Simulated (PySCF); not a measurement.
Gas-phase reaction: 2 GeH4 + 2 NH2 → Ge2H6 + 2 NH3

Computed with PySCF and rigid-rotor harmonic-oscillator thermochemistry at 1 bar. † marks an energy on the PBE0/def2-TZVP geometry and frequencies; other levels use their own. MP2 and CCSD(T) freeze the core. 6-31G* has spherical d functions here. Open shells (unrestricted): NH2 (multiplicity 2); the rest are closed-shell singlets. B3LYP is the form with VWN-RPA correlation. Ge: all electrons, no relativistic terms. MP2 isn't extrapolated to the basis-set limit; its ΔH°(298 K) is -463.6 kJ in def2-SVP and -501.9 kJ in def2-TZVPP. CCSD(T) isn't extrapolated to the basis-set limit; its ΔH°(298 K) is -427.2 kJ in def2-SVP and -460.0 kJ in def2-TZVPP. The harmonic model lacks anharmonicity and excited electronic states, which grow with temperature; levels with a mode under 35 cm⁻¹ are left out. Internal rotation in Ge2H6 is treated as a harmonic vibration of one conformer, which makes the entropy rough.

| level | ΔE electronic, kJ | ΔH°(298 K), kJ | ΔS°(298 K), J/K | ΔG°(1200 K), kJ |
|---|---|---|---|---|
| B3LYP/def2-TZVP† | -484 | -442 | -139 | -276 |
| CCSD(T)/def2-SVP† | -469 | -427 | -139 | -261 |
| HF/6-31G* | -319 | -274 | -141 | -105 |
| HF/def2-TZVP† | -328 | -286 | -139 | -120 |
| MP2/def2-TZVPP† | -544 | -502 | -139 | -336 |
| PBE/def2-SVP | -512 | -471 | -139 | -305 |
| r2SCAN/def2-TZVP† | -486 | -444 | -139 | -278 |
ΔH° is lowest at MP2/def2-TZVPP† and highest at HF/6-31G*. No reference value is set beside these.
